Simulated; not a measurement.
Cartesian coordinates (Å):
```xyz
9

O      1.4856    -1.5091    -1.7758
C      1.1236    -0.9413    -0.8306
C      0.6925    -0.3094     0.2339
C     -0.7515     0.0901     0.3978
O     -0.9419     1.4999     0.3974
H      1.4197    -0.0494     0.9915
H     -1.3598    -0.3924    -0.3746
H     -1.1207    -0.2447     1.3673
H     -0.5476     1.8563    -0.4070
```
Charge 0, multiplicity 1.

Level of theory: frozen-core CCSD(T)/cc-pVTZ // B3LYP-D3(BJ)/def2-TZVP run with an electronic-structure code.

```json
{
 "HF energy": "-265.71445 Ha",
 "MP2 correlation energy": "-0.94578 Ha"
}
```

Problem. Estimate the CCSD correlation energy, the (T) correction, the total energy and the T1 diagnostic.

Solution. 
CCSD correlation energy: -0.96120 Ha
(T) correction: -0.04303 Ha
CCSD(T) total energy: -266.71868 Ha
T1 diagnostic: 0.014
